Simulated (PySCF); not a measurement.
Gas-phase reaction: 2 TiCl₄ + O₂ + 2 TiOCl₂ + 4 H → 4 TiCl₃OH

Computed with PySCF and rigid-rotor harmonic-oscillator thermochemistry at 1 bar. S°(298 K) at PBE0/def2-TZVP differs from the NASA 1993 table for TiOCl₂ (+10 J/mol/K); whether the harmonic model or the table's entry is off was not settled. † marks an energy on the PBE0/def2-TZVP geometry and frequencies; other levels use their own. MP2 freezes the core. Open shells (unrestricted): O₂ (multiplicity 3), H (multiplicity 2); the rest are closed-shell singlets. TiCl₃OH: computed as isolated molecules; such fragments, hydroxides, amides, oligomers or adducts are transient or little studied in the gas. MP2 isn't extrapolated to the basis-set limit; its ΔH°(298 K) is -1508.2 kJ in def2-SVP and -1592.7 kJ in def2-TZVPP. The harmonic model lacks anharmonicity and excited electronic states, which grow with temperature; levels with a mode under 35 cm⁻¹ are left out. Soft modes under 120 cm⁻¹ make the harmonic entropy rough for TiCl₄, TiOCl₂, TiCl₃OH. Warning, point group unlike the PBE0 one: TiOCl₂ (PBE/def2-SVP).

ΔH° and ΔS° at 298 K: HF/def2-TZVP† -1535 kJ, -489 J/K; MP2/def2-SVP† -1508 kJ, -489 J/K; PBE/def2-SVP -1651 kJ, -510 J/K.

### Question
With the heat capacities included, give log10 K (1 bar) at 600, 1400, 1800, 2000, 2500 K from HF/def2-TZVP†, MP2/def2-SVP†, PBE/def2-SVP.

### Answer
| T (K) | HF/def2-TZVP† | MP2/def2-SVP† | PBE/def2-SVP |
|---|---|---|---|
| 600 | 108.0 | 105.7 | 117.0 |
| 1400 | 31.6 | 30.6 | 34.8 |
| 1800 | 18.9 | 18.1 | 21.1 |
| 2000 | 14.4 | 13.7 | 16.3 |
| 2500 | 6.5 | 5.9 | 7.8 |
